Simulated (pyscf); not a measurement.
Optimised with ωB97X-D3(BJ)/def2-SVP in PySCF.

SMILES: C[N](C)[Ti]([NH2])([NH2])[NH2]
```xyz
19

C     -1.7073    -0.9432    -0.8153
N     -0.6055    -0.0156    -0.8994
C     -0.7180     0.9798    -1.9439
Ti     0.9592     0.1217     0.1057
N      0.9446    -1.2177     1.4311
N      0.9471     1.8155     0.9468
N      2.4425    -0.1594    -1.0316
H     -2.6671    -0.4215    -0.6256
H     -1.8292    -1.5211    -1.7535
H     -1.5293    -1.6498     0.0076
H     -1.6255     1.6050    -1.8220
H      0.1528     1.6585    -1.9221
H     -0.7609     0.5210    -2.9521
H      1.3197    -2.1532     1.2928
H      0.6926    -1.0813     2.4064
H      0.1234     2.4076     1.0227
H      1.7658     2.3339     1.2564
H      2.4178    -0.2725    -2.0419
H      3.4080    -0.1897    -0.7110
```

### Question
How much does it cost (ΔH, 298 K, ωB97M-D3(BJ)/def2-TZVP) to split H₃C–N(CH₃)–Ti(NH₂)(NH₂)–NH₂ at its N–Ti bond into H₃C–N•–CH₃ + [H₂N–Ti(NH₂)–NH₂]•?

### Answer
N–Ti to H₃C–N•–CH₃ + [H₂N–Ti(NH₂)–NH₂]•: 3.01 eV. The 7 functionals that were run give +2.98 (M06-2X) to +3.21 eV (PBE). The radicals are drawn with the spin at the cut bond; how far it spreads was not checked. H₃C–N•–CH₃ lies 0.44 eV over its isomer H₃C–CH•–NH₂ (electronic energy, ωB97M-D3(BJ)/def2-TZVP). Other isomers of [H₂N–Ti(NH₂)–NH₂]• were not searched in full and may lie lower. Open-shell species with a d-block atom are single-reference here; other states, and whether the spin sits on metal or ligand, were not checked.
